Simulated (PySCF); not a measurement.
Gas-phase reaction: 2 InI3 + 2 OH ⇌ In2O + 3 I2 + H2O

Computed with PySCF (xtb for GFN2) and rigid-rotor harmonic-oscillator thermochemistry at 1 bar. † marks an energy on the PBE0/def2-TZVP geometry and frequencies; other levels use their own. CCSD(T) freezes the core. Open shells (unrestricted): OH (multiplicity 2, electronic degeneracy 4); the rest are closed-shell singlets. GFN2 has no spin-polarisation term. Spin-orbit splitting is ignored; it lowers the true energy and changes the entropy of OH. I, In: scalar-relativistic def2 core potential, no spin-orbit coupling. CCSD(T) isn't extrapolated to the basis-set limit; its ΔH°(298 K) is 172.3 kJ in def2-SVP and 104.3 kJ in def2-TZVPP. The harmonic model lacks anharmonicity and excited electronic states, which grow with temperature; levels with a mode under 35 cm⁻¹ are left out. Soft modes under 120 cm⁻¹ make the harmonic entropy rough for InI3, In2O.

```
level              ΔE electronic, kJ  ΔH°(298 K), kJ  ΔS°(298 K), J/K  ΔG°(1800 K), kJ
-----------------  -----------------  --------------  ---------------  ---------------
BLYP/def2-TZVP†                  -64             -55              108             -222
CCSD(T)/def2-SVP†                164             172              108                6
GFN2-xTB                        -269            -263               98             -414
PBE/def2-SVP                      16              24              110             -146
PBE0/def2-SVP†                   125             133              108              -33
PBE0/def2-TZVP                    90              98              108              -68
```
ΔH° is lowest at GFN2-xTB and highest at CCSD(T)/def2-SVP†. No reference value is set beside these.
